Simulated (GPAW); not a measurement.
# Work function of Ta2NO2 MXene monolayer at several levels

Wanted: work functions and dipole of Ta2NO2 MXene monolayer, with the cost of each level.

Calculated with GPAW 26.7.0; GPAW, PAW setups; layer in a repeated cell with vacuum, relaxation of atoms and in-plane cell, in the first sound run; inputs show where later runs differ.

## Step 1: The structure

The cell holds 5 atoms: 2 O, 2 Ta and 1 N. Its edges and angles: a = 3.155 Å, b = 3.155 Å, c = 18.922 Å, α = 90.0°, β = 90.0°, γ = 120.0°. Vacuum lies along c.

## Step 2: Relaxing the atoms

The atoms are relaxed first, since the surface dipole, and with it the work function, follows the positions of the outer layers.

Input file run.py:

```python
import json
import numpy as np
from ase import Atoms
from ase.filters import FrechetCellFilter
from ase.optimize import BFGS
from gpaw import GPAW, PW

slab = Atoms(
    ['O', 'Ta', 'N', 'Ta', 'O'],
    positions=[
        [-0.00000, 1.82130, 7.00000],
        [1.57729, 0.91065, 8.21613],
        [0.00000, 0.00000, 9.46084],
        [-0.00000, 1.82130, 10.70556],
        [1.57729, 0.91065, 11.92169]],
    cell=[[3.15458, 0.0, 0.0], [-1.57729, 2.73195, 0.0], [0.0, 0.0, 18.9217]],
    pbc=[True, True, True])

slab.calc = GPAW(mode=PW(600), xc='PBE', kpts={'size': (12, 12, 1), 'gamma': True},
                 occupations={'name': 'fermi-dirac', 'width': 0.05}, nbands='160%',
                 convergence={'density': 1e-05}, maxiter=200,
                 symmetry={'tolerance': 1e-3}, txt='slab.txt')
result = {}
# The in-plane cell is free; stress needs a cell that repeats along all three vectors
path = []
opt = BFGS(FrechetCellFilter(slab, mask=[1, 1, 0, 0, 0, 1]), maxstep=0.2)
opt.attach(lambda: path.append((slab.get_potential_energy(), slab.positions.tolist(), slab.get_forces().tolist())))
result['relaxed'] = bool(opt.run(fmax=0.02, steps=45))
result['path'] = path
result['cell'] = slab.cell.tolist()
print('in-plane lattice', slab.cell.cellpar().round(4)[[0, 1, 5]])
energy = slab.get_potential_energy()
fermi = slab.calc.get_fermi_level()
v = slab.calc.get_electrostatic_potential().mean((0, 1)) - fermi
n = slab.calc.get_pseudo_density().mean((0, 1))
L = slab.cell[2, 2]
z = np.arange(len(v)) * L / len(v)
low, high = slab.positions[:, 2].min(), slab.positions[:, 2].max()
below, above = np.interp([low - 4.8, high + 4.8], z, v)
slopes = [np.interp(x, z, np.gradient(v, z)) for x in (low - 4.8, high + 4.8)]
eps = np.array([[slab.calc.get_eigenvalues(k, s) for k in range(len(slab.calc.get_ibz_k_points()))]
                for s in range(slab.calc.get_number_of_spins())]) - fermi
top, bottom = eps[eps < 0].max(), eps[eps > 0].min()
dipole = slab.get_dipole_moment()[2]
print(f'energy {energy:.4f} eV, Fermi level {fermi:.4f} eV, dipole {dipole:.5f} e A')
print(f'potential 4.8 A off the faces, from the Fermi level: lower {below:.4f} eV, upper {above:.4f} eV')
print(f'slope of the potential there: lower {slopes[0]:.5f}, upper {slopes[1]:.5f} eV/A')
print(f'nearest levels on the mesh: {top:.4f} and {bottom:.4f} eV')
print('magnetic moment', round(slab.get_magnetic_moment(), 3))
result.update(energy=energy, fermi=fermi, dipole=dipole, below=below, above=above, slopes=slopes, edges=[top, bottom],
              z=z.tolist(), v=v.tolist(), n=n.tolist(), positions=slab.positions.tolist(),
              forces=slab.get_forces(apply_constraint=False).tolist(), moments=slab.get_magnetic_moments().tolist())
json.dump(result, open('result.json', 'w'))
```

Command:

```sh
$ OMP_NUM_THREADS=1 OPENBLAS_NUM_THREADS=1 python run.py
```

Output:

```text
Step          Energy          fmax
BFGS:    0      -46.895796        2.211175
BFGS:    1      -47.061127        1.562528
BFGS:    2      -47.225480        1.314290
BFGS:    3      -47.253908        0.871639
BFGS:    4      -47.268234        0.166899
BFGS:    5      -47.272195        0.130666
BFGS:    6      -47.281004        0.101869
BFGS:    7      -47.293220        0.127635
BFGS:    8      -47.298862        0.062176
BFGS:    9      -47.299021        0.010201
in-plane lattice [  3.105   3.105 120.   ]
energy -47.2919 eV, Fermi level 0.7608 eV, dipole -0.00021 e A
potential 4.8 A off the faces, from the Fermi level: lower 5.2710 eV, upper 5.2720 eV
slope of the potential there: lower -0.00092, upper 0.00051 eV/A
nearest levels on the mesh: -0.0306 and 0.0193 eV
magnetic moment 0.0
```

It took 13 min on 1 thread of Arm Neoverse V1, shared host; peak memory 0.45 GiB.

This step gave:

```yaml
dipole_along_the_normal: -2.05e-4 e·Å
levels_nearest_the_fermi_level_on_the_mesh: -0.03059, 0.01928 eV from the Fermi level
```

Table of electrostatic potential energy of an electron (without an applied field's), less the Fermi level, planar mean by z:

z (Å), electrostatic potential energy of an electron (without an applied field's), less the Fermi level, planar mean (eV) and a bar from the least value:
```
      0.0        5.3 ##############################
      0.5        5.3 ##############################
      1.0        5.3 ##############################
      1.5        5.3 ##############################
      2.0        5.3 ##############################
      2.5        5.3 ##############################
      3.0        5.3 ##############################
      3.5        5.3 ##############################
      4.0        5.3 ##############################
      4.5        5.3 ##############################
      5.0        5.3 ##############################
      5.5        5.2 ##############################
      6.0        4.9 ##############################
      6.5        2.9 ############################
      7.0       -8.4 ################
      7.5      -11.6 #############
      8.0      -22.1 ##
      8.5      -22.7 ##
      9.0      -11.2 #############
      9.5      -15.5 #########
     10.0      -12.0 ############
     10.5      -24.4 
     11.0      -19.9 ####
     11.5      -11.7 #############
     12.0       -5.7 ###################
     12.5        3.5 ############################
     13.0        5.0 ##############################
     13.5        5.2 ##############################
     14.0        5.3 ##############################
     14.5        5.3 ##############################
     15.0        5.3 ##############################
     15.5        5.3 ##############################
     16.0        5.3 ##############################
     16.5        5.3 ##############################
     17.0        5.3 ##############################
     17.5        5.3 ##############################
     18.0        5.3 ##############################
     18.5        5.3 ##############################
```

The pseudo valence density, planar mean oscillates, so the rows of the table below give means over windows of 1.14 Å about each position, cut where the curve ends. Its maxima inside the range that stand out by 2 % of the span (Å: e/Å³): 7.2: 0.937, 8.2: 1.41, 9.5: 0.797, 10.7: 1.41, 11.7: 0.937. Its minima: 7.7: 0.777, 8.9: 0.672, 10.0: 0.672, 11.2: 0.777.

The pseudo valence density, planar mean by z; means over each step:

```tsv
z (Å)	pseudo valence density, planar mean (e/Å³)
3.99	4.1e-5
5.13	0.00231
6.27	0.153
7.41	0.851
8.55	1.02
9.69	0.758
10.83	1.08
11.97	0.623
13.11	0.0297
14.25	4.3e-4
15.39	9.6e-6
```

The relaxation lowered the energy of the cell by 0.402 eV (energies extrapolated to zero smearing; the optimiser's log prints free energies). The largest force left on a free atom is 0.010 eV/Å.

## Step 3: Plane waves, PBE

With the geometry fixed, the planar mean of the potential gives the vacuum level on each side.

This step: GPAW, PAW setups; slab in vacuum (GPAW 26.7.0).

The cell differs from the one that the last finished run ended in (c 18.922 → 18.600 Å).

Changes to run.py since step 2:

```diff
@@ -3,4 +3,2 @@
 from ase import Atoms
-from ase.filters import FrechetCellFilter
-from ase.optimize import BFGS
 from gpaw import GPAW, PW
@@ -10,23 +8,16 @@
     positions=[
-        [-0.00000, 1.82130, 7.00000],
-        [1.57729, 0.91065, 8.21613],
-        [0.00000, 0.00000, 9.46084],
-        [-0.00000, 1.82130, 10.70556],
-        [1.57729, 0.91065, 11.92169]],
-    cell=[[3.15458, 0.0, 0.0], [-1.57729, 2.73195, 0.0], [0.0, 0.0, 18.9217]],
-    pbc=[True, True, True])
+        [-0.00000, 1.79270, 7.00000],
+        [1.55252, 0.89635, 8.09741],
+        [-0.00000, -0.00000, 9.30000],
+        [-0.00000, 1.79270, 10.50260],
+        [1.55252, 0.89635, 11.60001]],
+    cell=[[3.10505, 0.0, 0.0], [-1.55252, 2.68905, 0.0], [0.0, 0.0, 18.6]],
+    pbc=[True, True, False])
 
-slab.calc = GPAW(mode=PW(600), xc='PBE', kpts={'size': (12, 12, 1), 'gamma': True},
+slab.calc = GPAW(mode=PW(500), xc='PBE', kpts={'size': (12, 12, 1), 'gamma': True},
                  occupations={'name': 'fermi-dirac', 'width': 0.05}, nbands='160%',
                  convergence={'density': 1e-05}, maxiter=200,
+                 poissonsolver={'dipolelayer': 'xy'},
                  symmetry={'tolerance': 1e-3}, txt='slab.txt')
 result = {}
-# The in-plane cell is free; stress needs a cell that repeats along all three vectors
-path = []
-opt = BFGS(FrechetCellFilter(slab, mask=[1, 1, 0, 0, 0, 1]), maxstep=0.2)
-opt.attach(lambda: path.append((slab.get_potential_energy(), slab.positions.tolist(), slab.get_forces().tolist())))
-result['relaxed'] = bool(opt.run(fmax=0.02, steps=45))
-result['path'] = path
-result['cell'] = slab.cell.tolist()
-print('in-plane lattice', slab.cell.cellpar().round(4)[[0, 1, 5]])
 energy = slab.get_potential_energy()
```

Output:

```text
energy -46.1807 eV, Fermi level 0.8708 eV, dipole 0.00012 e A
potential 4.8 A off the faces, from the Fermi level: lower 5.2715 eV, upper 5.2687 eV
slope of the potential there: lower 0.00027, upper -0.00027 eV/A
nearest levels on the mesh: -0.0321 and 0.0202 eV
magnetic moment 0.0
```

It took 79 s on 1 thread; peak memory 0.23 GiB.

Numbers from this step:

```
dipole along the normal                    : 1.21e-4 e·Å
levels nearest the Fermi level on the mesh : -0.03207, 0.02023 eV from the Fermi level
upper work function                        : 5.269 eV
lower work function                        : 5.271 eV
```

The electrostatic potential energy of an electron (without an applied field's), less the Fermi level, planar mean by z:

```tsv
z (Å)	electrostatic potential energy of an electron (without an applied field's), less the Fermi level, planar mean (eV)
0.0	5.27
0.5	5.27
1.0	5.27
1.5	5.27
2.0	5.27
2.5	5.27
3.0	5.27
3.5	5.27
4.0	5.27
4.5	5.26
5.0	5.25
5.5	5.16
6.0	4.60
6.5	0.900
7.0	-12.2
7.5	-13.3
8.0	-25.2
8.5	-18.2
9.0	-11.5
9.5	-13.1
10.0	-15.4
10.5	-25.8
11.0	-15.5
11.5	-12.7
12.0	-1.08
12.5	4.30
13.0	5.11
13.5	5.24
14.0	5.26
14.5	5.27
15.0	5.27
15.5	5.27
16.0	5.27
16.5	5.27
17.0	5.27
17.5	5.27
18.0	5.27
18.5	5.27
```

The pseudo valence density, planar mean oscillates, so the rows of the table below give means over windows of 1.16 Å about each position, cut where the curve ends. Its maxima inside the range that stand out by 2 % of the span (Å: e/Å³): 7.0: 0.922, 8.1: 1.40, 9.3: 0.793, 10.5: 1.40, 11.6: 0.922. Its minima: 7.6: 0.780, 8.7: 0.681, 9.9: 0.681, 11.0: 0.780.

Pseudo valence density, planar mean against z; means over each step:

z (Å), pseudo valence density, planar mean (e/Å³) and a bar:
```
     4.06       0.00 
     5.22       0.01 
     6.38       0.33 ##########
     7.54       0.98 ##############################
     8.70       0.89 ###########################
     9.86       0.87 ##########################
    11.02       1.00 ##############################
    12.18       0.36 ###########
    13.34       0.01 
    14.50       0.00
```

Force by atom:

```tsv
atom	x (eV/Å)	y (eV/Å)	z (eV/Å)	size
O1	0.0000	0.0000	-0.0796	0.0796
Ta2	0.0000	0.0000	0.0034	0.0034
N3	0.0000	0.0000	0.0000	0.0000
Ta4	0.0000	0.0000	-0.0034	0.0034
O5	0.0000	0.0000	0.0796	0.0796
```

The potential is flat to 2.7e-4 eV/Å where it is read, so the vacuum is wide enough.

## Step 4: Self-consistent run: xc = "revPBE"

The same geometry under revPBE, to see how far the functional moves the levels against the vacuum.

Changes to run.py since step 3:

```diff
@@ -16,3 +16,3 @@
 
-slab.calc = GPAW(mode=PW(500), xc='PBE', kpts={'size': (12, 12, 1), 'gamma': True},
+slab.calc = GPAW(mode=PW(500), xc='revPBE', kpts={'size': (12, 12, 1), 'gamma': True},
                  occupations={'name': 'fermi-dirac', 'width': 0.05}, nbands='160%',
```

Output:

```text
energy -44.2643 eV, Fermi level 0.9962 eV, dipole 0.00012 e A
potential 4.8 A off the faces, from the Fermi level: lower 5.1303 eV, upper 5.1275 eV
slope of the potential there: lower 0.00027, upper -0.00027 eV/A
nearest levels on the mesh: -0.0325 and 0.0202 eV
magnetic moment 0.0
```

The job ended after 79 s (1 thread; peak memory 0.23 GiB).

This step gave:

| Property | Result |
| --- | --- |
| levels nearest the Fermi level on the mesh | -0.03248, 0.02020 eV from the Fermi level |
| upper work function | 5.127 eV |
| lower work function | 5.130 eV |

Electrostatic potential energy of an electron (without an applied field's), less the Fermi level, planar mean against z:

z (Å), electrostatic potential energy of an electron (without an applied field's), less the Fermi level, planar mean (eV) and a bar from the least value:
```
      0.0        5.1 ##############################
      0.5        5.1 ##############################
      1.0        5.1 ##############################
      1.5        5.1 ##############################
      2.0        5.1 ##############################
      2.5        5.1 ##############################
      3.0        5.1 ##############################
      3.5        5.1 ##############################
      4.0        5.1 ##############################
      4.5        5.1 ##############################
      5.0        5.1 ##############################
      5.5        5.0 ##############################
      6.0        4.5 #############################
      6.5        0.8 ##########################
      7.0      -12.3 #############
      7.5      -13.4 ############
      8.0      -25.3 #
      8.5      -18.3 #######
      9.0      -11.6 ##############
      9.5      -13.2 ############
     10.0      -15.5 ##########
     10.5      -25.9 
     11.0      -15.6 ##########
     11.5      -12.8 #############
     12.0       -1.2 ########################
     12.5        4.2 #############################
     13.0        5.0 ##############################
     13.5        5.1 ##############################
     14.0        5.1 ##############################
     14.5        5.1 ##############################
     15.0        5.1 ##############################
     15.5        5.1 ##############################
     16.0        5.1 ##############################
     16.5        5.1 ##############################
     17.0        5.1 ##############################
     17.5        5.1 ##############################
     18.0        5.1 ##############################
     18.5        5.1 ##############################
```

The pseudo valence density, planar mean oscillates, so the rows of the table below give means over windows of 1.16 Å about each position, cut where the curve ends. Its maxima inside the range that stand out by 2 % of the span (Å: e/Å³): 7.0: 0.921, 8.1: 1.40, 9.3: 0.793, 10.5: 1.40, 11.6: 0.921. Its minima: 7.6: 0.780, 8.7: 0.681, 9.9: 0.681, 11.0: 0.780.

Table of pseudo valence density, planar mean by z; means over each step:

z (Å), pseudo valence density, planar mean (e/Å³) and a bar:
```
     4.06       0.00 
     5.22       0.01 
     6.38       0.33 ##########
     7.54       0.98 ##############################
     8.70       0.89 ###########################
     9.86       0.87 ##########################
    11.02       1.00 ##############################
    12.18       0.36 ###########
    13.34       0.01 
    14.50       0.00
```

Force by atom:

```tsv
atom	x (eV/Å)	y (eV/Å)	z (eV/Å)	size
O1	0.000	0.000	-0.337	0.337
Ta2	0.000	0.000	0.029	0.029
N3	0.000	0.000	0.000	0.000
Ta4	0.000	0.000	-0.029	0.029
O5	0.000	0.000	0.337	0.337
```

The upper face's work function is 5.127 eV, against 5.269 eV in the first plane-wave PBE run at this geometry.

## Step 5: OptPBE vdW: xc = "optPBE-vdW"

The same geometry under optPBE-vdW, to see how far the functional moves the levels against the vacuum (the van der Waals functionals take revPBE setups).

Changes to run.py since step 4:

```diff
@@ -16,3 +16,3 @@
 
-slab.calc = GPAW(mode=PW(500), xc='revPBE', kpts={'size': (12, 12, 1), 'gamma': True},
+slab.calc = GPAW(mode=PW(500), xc='optPBE-vdW', kpts={'size': (12, 12, 1), 'gamma': True},
                  occupations={'name': 'fermi-dirac', 'width': 0.05}, nbands='160%',
```

Output:

```text
energy -86.4181 eV, Fermi level 0.6753 eV, dipole 0.00012 e A
potential 4.8 A off the faces, from the Fermi level: lower 5.5410 eV, upper 5.5383 eV
slope of the potential there: lower 0.00027, upper -0.00027 eV/A
nearest levels on the mesh: -0.0266 and 0.0187 eV
magnetic moment 0.0
```

It took 96 s on 1 thread; peak memory 0.4 GiB.

Numbers from this step:

- levels nearest the Fermi level on the mesh: -0.02664, 0.01867 eV from the Fermi level
- upper work function: 5.538 eV
- lower work function: 5.541 eV

Electrostatic potential energy of an electron (without an applied field's), less the Fermi level, planar mean against z:

```tsv
z (Å)	electrostatic potential energy of an electron (without an applied field's), less the Fermi level, planar mean (eV)
0.0	5.54
0.5	5.54
1.0	5.54
1.5	5.54
2.0	5.54
2.5	5.54
3.0	5.54
3.5	5.54
4.0	5.54
4.5	5.53
5.0	5.51
5.5	5.41
6.0	4.82
6.5	1.07
7.0	-12.1
7.5	-13.2
8.0	-25.2
8.5	-18.2
9.0	-11.5
9.5	-13.1
10.0	-15.4
10.5	-25.8
11.0	-15.4
11.5	-12.6
12.0	-0.927
12.5	4.51
13.0	5.35
13.5	5.50
14.0	5.53
14.5	5.53
15.0	5.54
15.5	5.54
16.0	5.54
16.5	5.54
17.0	5.54
17.5	5.54
18.0	5.54
18.5	5.54
```

The upper face's work function is 5.538 eV, against 5.269 eV in the first plane-wave PBE run at this geometry.

## Step 6: Self-consistent run: xc = "vdW-DF2"

The same geometry under vdW-DF2, to see how far the functional moves the levels against the vacuum (the van der Waals functionals take revPBE setups).

Changes to run.py since step 5:

```diff
@@ -16,3 +16,3 @@
 
-slab.calc = GPAW(mode=PW(500), xc='optPBE-vdW', kpts={'size': (12, 12, 1), 'gamma': True},
+slab.calc = GPAW(mode=PW(500), xc='vdW-DF2', kpts={'size': (12, 12, 1), 'gamma': True},
                  occupations={'name': 'fermi-dirac', 'width': 0.05}, nbands='160%',
```

Output:

```text
energy -370.1640 eV, Fermi level 0.5620 eV, dipole 0.00012 e A
potential 4.8 A off the faces, from the Fermi level: lower 5.7922 eV, upper 5.7895 eV
slope of the potential there: lower 0.00001, upper -0.00001 eV/A
nearest levels on the mesh: -0.0217 and 0.0159 eV
magnetic moment 0.0
```

Elapsed: 90 s, on 1 thread; peak memory 0.4 GiB.

Numbers from this step:

```yaml
levels_nearest_the_fermi_level_on_the_mesh: -0.02170, 0.01586 eV from the Fermi level
upper_work_function: 5.789 eV
lower_work_function: 5.792 eV
```

Electrostatic potential energy of an electron (without an applied field's), less the Fermi level, planar mean against z:

```tsv
z (Å)	electrostatic potential energy of an electron (without an applied field's), less the Fermi level, planar mean (eV)
0.0	5.79
0.5	5.79
1.0	5.79
1.5	5.79
2.0	5.79
2.5	5.79
3.0	5.79
3.5	5.79
4.0	5.79
4.5	5.78
5.0	5.75
5.5	5.63
6.0	5.00
6.5	1.17
7.0	-12.1
7.5	-13.4
8.0	-25.5
8.5	-18.5
9.0	-11.7
9.5	-13.2
10.0	-15.7
10.5	-26.2
11.0	-15.7
11.5	-12.6
12.0	-0.841
12.5	4.68
13.0	5.57
13.5	5.74
14.0	5.77
14.5	5.78
15.0	5.79
15.5	5.79
16.0	5.79
16.5	5.79
17.0	5.79
17.5	5.79
18.0	5.79
18.5	5.79
```

The upper face's work function is 5.789 eV, against 5.269 eV in the first plane-wave PBE run at this geometry.

## Step 7: Self-consistent run: xc = "RPBE"

The same geometry under RPBE, to see how far the functional moves the levels against the vacuum.

Changes to run.py since step 6:

```diff
@@ -16,3 +16,3 @@
 
-slab.calc = GPAW(mode=PW(500), xc='vdW-DF2', kpts={'size': (12, 12, 1), 'gamma': True},
+slab.calc = GPAW(mode=PW(500), xc='RPBE', kpts={'size': (12, 12, 1), 'gamma': True},
                  occupations={'name': 'fermi-dirac', 'width': 0.05}, nbands='160%',
```

Output:

```text
energy -43.8986 eV, Fermi level 1.0160 eV, dipole 0.00012 e A
potential 4.8 A off the faces, from the Fermi level: lower 5.1180 eV, upper 5.1152 eV
slope of the potential there: lower 0.00027, upper -0.00026 eV/A
nearest levels on the mesh: -0.0329 and 0.0201 eV
magnetic moment 0.0
```

Run time: 78 s. Hardware: 1 thread; peak memory 0.24 GiB.

Numbers from this step:

| Property | Result |
| --- | --- |
| levels nearest the Fermi level on the mesh | -0.03294, 0.02014 eV from the Fermi level |
| upper work function | 5.115 eV |
| lower work function | 5.118 eV |

The upper face's work function is 5.115 eV, against 5.269 eV in the first plane-wave PBE run at this geometry.

(Continued in part 2 of 2.)

[Logs are printed without paths, hosts, clocks, repeated set-up lines and the standing remarks that a program may print on its own settings, such as how far it seeks lower states.]

[Hosts, paths, dates, database ids (printed as entryN), source tags and the programs' standing remarks are cut or masked in the printed files.]
